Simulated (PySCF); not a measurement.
Gas-phase reaction: C₃H₈ ⇌ C₃H₆ (cyclic) + 2 H

Computed with PySCF and rigid-rotor harmonic-oscillator thermochemistry at 1 bar. Table values come from the NASA 1993 polynomials. † marks an energy on the PBE0/def2-TZVP geometry and frequencies; other levels use their own. CCSD(T) freezes the core. 6-31G* has spherical d functions here. Open shells (unrestricted): H (multiplicity 2); the rest are closed-shell singlets. CCSD(T) isn't extrapolated to the basis-set limit.

| level | ΔH°(298 K), kJ |
|---|---|
| table | 594.0 |
| CCSD(T)/def2-TZVPP† | 591.4 |
| HF/6-31G* | 495.0 |
| HF/def2-TZVP† | [?] |
| PBE/def2-SVP | [?] |
| PBE0/def2-SVP† | 571.1 |
| LDA/def2-TZVP† | [?] |

Complete the blanks.


- HF/def2-TZVP†, ΔH°(298 K), kJ: 493.1
- PBE/def2-SVP, ΔH°(298 K), kJ: 565.1
- LDA/def2-TZVP†, ΔH°(298 K), kJ: 618.7
